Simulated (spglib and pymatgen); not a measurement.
Simulated powder pattern, Co Kα, λ = 1.79026 Å (kinematic, ideal powder, no thermal factors, no anomalous dispersion; the 14 strongest lines at most, above 1 %, up to 2θ = 90°):

```
2θ (°)  I/Imax (%)
------  ----------
25.19           32
30.41          100
32.48           45
36.51           45
36.52           85
39.89           29
40.74           26
45.09           48
48.23           51
48.24           98
51.68           34
55.40           31
63.28           24
75.33           22
```

### Question
Pick the candidate that matches the pattern.
A) TbCoB4, Pbam (No. 55), a = 5.9003 Å, b = 11.4291 Å, c = 3.4128 Å, α = β = γ = 90.00°
B) Tb6CoBr10, P-1 (No. 2), a = 7.2998 Å, b = 8.9770 Å, c = 9.1593 Å, α = 108.24°, β = 97.19°, γ = 105.38°
C) Tb6GaCo2, Immm (No. 71), a = 9.3014 Å, b = 9.6478 Å, c = 9.8925 Å, α = β = γ = 90.00°
D) Tb(BRh)4, P4₂/nmc, origin choice 1 (No. 137), a = b = 5.3476 Å, c = 7.4764 Å, α = β = γ = 90.00°

### Answer
A, TbCoB4, Pbam (No. 55), a = 5.9003 Å, b = 11.4291 Å, c = 3.4128 Å, α = β = γ = 90.00°

Other candidates: Tb6CoBr10, DFT-relaxed, Materials Project mp-1188309; Tb(BRh)4, DFT-relaxed, Materials Project mp-1178967; Tb6GaCo2, DFT-relaxed, Materials Project mp-1188624.

Structure: Materials Project mp-1208336, relaxed with DFT. (spglib and pymatgen; tolerance 0.01 Å.)
